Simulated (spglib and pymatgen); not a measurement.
**SrAl4 in I4/mmm**

Space group I4/mmm (No. 139); a = b = 4.4442 Å, c = 11.2101 Å, α = β = γ = 90.00°

```json
[
 {"atom": "Sr", "site": "2a", "symmetry": "4/mmm", "x": "0.0000", "y": "0.0000", "z": "0.0000"},
 {"atom": "Al", "site": "4d", "symmetry": "-4m2", "x": "0.0000", "y": "0.5000", "z": "0.2500"},
 {"atom": "Al", "site": "4e", "symmetry": "4mm", "x": "0.0000", "y": "0.0000", "z": "0.3830"}
]
```

In the conventional cell, repeated periodically, the Al atom at (0.0000, 0.0000, 0.3830) of the first cell is replaced by Sc; no atom relaxes.

Task: Give the symmetry of the changed crystal and its independent sites.

Result: Tetragonal, point group 4mm (order 8, from 16), Pearson symbol tP10. (No energy is implied.) Sites in one of the equivalent settings:

Space group P4mm (No. 99); a = 4.4442 Å, b = 4.4442 Å, c = 11.2101 Å, α = 90.00°, β = 90.00°, γ = 90.00°

```csv
atom,site,symmetry,x,y,z
Sr,1a,4mm,0.0000,0.0000,0.0000
Al,2c,2mm.,0.0000,0.5000,0.2500
Sc,1a,4mm,0.0000,0.0000,0.3830
Al,1b,4mm,0.5000,0.5000,0.1170
Sr,1b,4mm,0.5000,0.5000,0.5000
Al,2c,2mm.,0.0000,0.5000,0.7500
Al,1b,4mm,0.5000,0.5000,0.8830
Al,1a,4mm,0.0000,0.0000,0.6170
```

Coordinates from mp-2775 of the Materials Project (computed, not measured). Worked out with spglib and pymatgen to 0.01 Å.
